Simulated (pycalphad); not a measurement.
Source of the numbers: pycalphad with the COST 507 light-alloy database (1999); pressure 1 atm. The data set is of 1999 and partly superseded. Diffusion is slow at the low end, where real alloys seldom reach equilibrium.

Task: How does the equilibrium phase assembly of Ti-1.47Al (at.%) change on cooling from 2100 K to 525 K?

Result: 
```csv
T (K),phases above,phases below
1946.2,liquid,bcc + liquid
1945.4,bcc + liquid,bcc
1177.9,bcc,bcc + hcp
1169.9,bcc + hcp,hcp
```
Changes were sought between steps of 75 K, so a narrower field can be missed.
